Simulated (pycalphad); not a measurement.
CALPHAD calculation (pycalphad, COST 507 light-alloy database (1999)), 1 atm. These are 1990s assessments: newer ones move some temperatures and phases. Kinetics are ignored, which matters at the lower temperatures.

Molar enthalpy of Nb-12.62Ti (wt.%) in equilibrium (SER reference):

```csv
T (K),H (kJ/mol),phases
3000,119.52,LIQUID
2850,113.11,LIQUID
2700,106.71,LIQUID
2625,103.56,LIQUID
2550,100.47,LIQUID
2400,68.54,BCC_A2
2325,65.65,BCC_A2
2250,62.82,BCC_A2
2100,57.31,BCC_A2
1950,52.01,BCC_A2
1800,46.93,BCC_A2
1650,42.05,BCC_A2
1500,37.35,BCC_A2
1350,32.80,BCC_A2
1200,28.39,BCC_A2
1050,24.09,BCC_A2
900,19.89,BCC_A2
750,14.16,BCC_A2 + HCP_A3
600,8.39,BCC_A2 + HCP_A3
```

Cooling from 2550 K to 2400 K, across the freezing range, releases 31.9 kJ/mol, or 384 J/g. The slope is 41 J/(mol K) in the liquid and 39 J/(mol K) just below the solidus, where it includes any heat of precipitation. Liquidus 2549 K, solidus 2454 K. Changes were sought between steps of 75 K, so a narrower field can be missed.

BCC_A2 is bcc; HCP_A3 is hcp.
